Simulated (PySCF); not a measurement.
Gas-phase reaction: 3 InI + 6 F ⇌ 2 InF3 + InI3

Method: PySCF energies (xtb for GFN2) plus ideal-gas RRHO corrections (1 bar). † marks an energy on the PBE0/def2-TZVP geometry and frequencies; other levels use their own. MP2 and CCSD(T) freeze the core. Open shells (unrestricted): F (multiplicity 2); the rest are closed-shell singlets. GFN2 has no spin-polarisation term. Spin-orbit splitting is ignored; it lowers the true energy and changes the entropy of F. I, In: scalar-relativistic def2 core potential, no spin-orbit coupling. MP2 isn't extrapolated to the basis-set limit. CCSD(T) isn't extrapolated to the basis-set limit.

```json
[
 {"level": "CCSD(T)/def2-SVP†", "ΔH°(298 K), kJ": "-1930"},
 {"level": "CCSD(T)/def2-TZVPP†", "ΔH°(298 K), kJ": "-2041"},
 {"level": "GFN2-xTB", "ΔH°(298 K), kJ": "?"},
 {"level": "MP2/def2-TZVPP†", "ΔH°(298 K), kJ": "?"},
 {"level": "PBE/def2-SVP", "ΔH°(298 K), kJ": "-2123"},
 {"level": "PBE/def2-TZVP†", "ΔH°(298 K), kJ": "-2158"},
 {"level": "PBE0/def2-QZVP†", "ΔH°(298 K), kJ": "-2046"},
 {"level": "PBE0/def2-SVP†", "ΔH°(298 K), kJ": "?"},
 {"level": "r2SCAN/def2-TZVP†", "ΔH°(298 K), kJ": "?"},
 {"level": "ωB97X-V/def2-TZVP†", "ΔH°(298 K), kJ": "-2139"}
]
```

Q: Some entries are withheld; supply them.

A: 
- GFN2-xTB, ΔH°(298 K), kJ: -1821
- MP2/def2-TZVPP†, ΔH°(298 K), kJ: -2199
- PBE0/def2-SVP†, ΔH°(298 K), kJ: -1952
- r2SCAN/def2-TZVP†, ΔH°(298 K), kJ: -2115
